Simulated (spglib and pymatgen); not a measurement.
**LiBi₃(ClO₂)₂ in Amm2**

Space group Amm2 (No. 38); a = b = 5.514 Å, c = 12.346 Å, α = β = γ = 90.00°

| atom | site | symmetry | x | y | z |
|---|---|---|---|---|---|
| Li | 2b | mm2 | 0.5000 | 0.5000 | 0.8012 |
| Bi | 2a | mm2 | 0.0000 | 0.0000 | 0.8470 |
| Bi | 2a | mm2 | 0.0000 | 0.0000 | 0.1603 |
| Bi | 2b | mm2 | 0.5000 | 0.5000 | 0.1569 |
| Cl | 2a | mm2 | 0.0000 | 0.0000 | 0.5068 |
| Cl | 2b | mm2 | 0.5000 | 0.5000 | 0.5165 |
| O | 8f | 1 | 0.2476 | 0.2534 | 0.2528 |

Generate every atomic position in the conventional cell.

20 atoms, in fractional coordinates:

```tsv
atom	x	y	z
Li	0.5000	0.0000	0.3012
Li	0.5000	0.5000	0.8012
Bi	0.0000	0.0000	0.8470
Bi	0.0000	0.5000	0.3470
Bi	0.0000	0.0000	0.1603
Bi	0.0000	0.5000	0.6603
Bi	0.5000	0.0000	0.6569
Bi	0.5000	0.5000	0.1569
Cl	0.0000	0.0000	0.5068
Cl	0.0000	0.5000	0.0068
Cl	0.5000	0.0000	0.0165
Cl	0.5000	0.5000	0.5165
O	0.2476	0.2466	0.7528
O	0.2476	0.2534	0.2528
O	0.2476	0.7466	0.2528
O	0.2476	0.7534	0.7528
O	0.7524	0.2466	0.7528
O	0.7524	0.2534	0.2528
O	0.7524	0.7466	0.2528
O	0.7524	0.7534	0.7528
```

Structure: Materials Project mp-1222452, relaxed with DFT. By spglib and pymatgen, symprec 0.01 Å.
